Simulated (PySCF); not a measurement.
Gas-phase reaction: 2 SiH4 + 3 SiCl = 3 SiHCl + Si2H5

Energies from PySCF, thermal terms from the rigid-rotor harmonic-oscillator model, ideal gas at 1 bar. † marks an energy on the PBE0/def2-TZVP geometry and frequencies; other levels use their own. CCSD(T) freezes the core. 6-31G* has spherical d functions here. Open shells (unrestricted): SiCl (multiplicity 2), Si2H5 (multiplicity 2); the rest are closed-shell singlets. Spin-orbit splitting is ignored; it lowers the true energy and changes the entropy of SiCl. B3LYP is the form with VWN-RPA correlation. SiHCl, Si2H5: computed as isolated molecules; such fragments, hydroxides, amides, oligomers or adducts are transient or little studied in the gas. CCSD(T) isn't extrapolated to the basis-set limit.

```
level              ΔH°(298 K), kJ
-----------------  --------------
B3LYP/def2-TZVP†       (withheld)
BLYP/def2-TZVP†        (withheld)
CCSD(T)/def2-SVP†             -78
HF/6-31G*              (withheld)
HF/def2-TZVP†                  -4
M06-2X/def2-TZVP†            -109
PBE/def2-TZVP†               -102
PBE0/def2-QZVP†               -95
r2SCAN/def2-TZVP†      (withheld)
LDA/def2-TZVP†               -144
```

Q: What belongs in the gaps?

A: 
- B3LYP/def2-TZVP†, ΔH°(298 K), kJ: -79
- BLYP/def2-TZVP†, ΔH°(298 K), kJ: -77
- HF/6-31G*, ΔH°(298 K), kJ: -6
- r2SCAN/def2-TZVP†, ΔH°(298 K), kJ: -93
